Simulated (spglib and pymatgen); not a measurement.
```cif
data_LaO7RbTa2
_chemical_formula_sum 'Rb1 La1 Ta2 O7'
_space_group_name_H-M_alt 'P4/mmm'
_space_group_IT_number 123
_space_group_name_Hall '-P 4 2'
_cell_length_a 3.91039
_cell_length_b 3.91039
_cell_length_c 11.31446
_cell_angle_alpha 90.000
_cell_angle_beta 90.000
_cell_angle_gamma 90.000
loop_
_atom_site_label
_atom_site_type_symbol
_atom_site_symmetry_multiplicity
_atom_site_Wyckoff_symbol
_atom_site_fract_x
_atom_site_fract_y
_atom_site_fract_z
_atom_site_occupancy
Rb1 Rb 1 d 0.50000 0.50000 0.50000 1
La1 La 1 c 0.50000 0.50000 0.00000 1
Ta1 Ta 2 g 0.00000 0.00000 0.20368 1
O1 O 1 a 0.00000 0.00000 0.00000 1
O2 O 4 i 0.00000 0.50000 0.16559 1
O3 O 2 g 0.00000 0.00000 0.36298 1
```

### Question
Compute the powder pattern for Fe Kα radiation (λ = 1.93735 Å).

### Answer
Simulated powder pattern, Fe Kα, λ = 1.93735 Å (kinematic, ideal powder, no thermal factors, no anomalous dispersion; the 30 strongest lines at most, above 1 %, up to 2θ = 90°):

| 2θ (°) | I/Imax (%) | hkl |
|---|---|---|
| 9.82 | 57 | (001) |
| 19.72 | 3.7 | (002) |
| 28.69 | 12 | (100) |
| 29.77 | 9.2 | (003) |
| 30.39 | 1.4 | (101) |
| 35.05 | 100 | (102) |
| 40.05 | 6.6 | (004) |
| 41.01 | 41 | (110) |
| 41.81 | 19 | (103) |
| 42.28 | 2.9 | (111) |
| 50.01 | 1.2 | (104) |
| 50.69 | 7.8 | (005) |
| 51.49 | 2.2 | (113) |
| 58.67 | 14 | (114) |
| 59.28 | 11 | (105) |
| 59.40 | 21 | (200) |
| 60.37 | 2.7 | (201) |
| 61.82 | 2.7 | (006) |
| 67.17 | 11 | (115) |
| 67.27 | 2.4 | (210) |
| 67.84 | 4.0 | (203) |
| 70.87 | 29 | (212) |
| 74.07 | 5.1 | (204) |
| 75.26 | 8.2 | (213) |
| 76.89 | 2.9 | (116) |
| 80.85 | 6.1 | (107) |
| 81.80 | 8.3 | (205) |
| 87.92 | 3.5 | (117) |
| 88.86 | 7.8 | (215) |
| 88.96 | 7.5 | (220) |

Coordinates from mp-541600 of the Materials Project (computed, not measured). Analysis: spglib and pymatgen, 0.01 Å.
